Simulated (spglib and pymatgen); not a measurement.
**GdCd3 in P6₃/mmc**

Space group P6₃/mmc (No. 194); a = b = 6.6479 Å, c = 4.9604 Å, α = β = 90.00°, γ = 120.00°

```
atom  site  symmetry       x       y       z
----  ----  --------  ------  ------  ------
Gd      2c      -6m2  0.3333  0.6667  0.2500
Cd      6h       mm2  0.3196  0.1598  0.2500
```

Question: List all atoms of the conventional cell.

Answer: 8 atoms, in fractional coordinates:

| atom | x | y | z |
|---|---|---|---|
| Gd | 0.3333 | 0.6667 | 0.2500 |
| Gd | 0.6667 | 0.3333 | 0.7500 |
| Cd | 0.1598 | 0.3196 | 0.7500 |
| Cd | 0.1598 | 0.8402 | 0.7500 |
| Cd | 0.3196 | 0.1598 | 0.2500 |
| Cd | 0.6804 | 0.8402 | 0.7500 |
| Cd | 0.8402 | 0.1598 | 0.2500 |
| Cd | 0.8402 | 0.6804 | 0.2500 |

Structure: Materials Project mp-22138, relaxed with DFT. By spglib and pymatgen, symprec 0.01 Å.
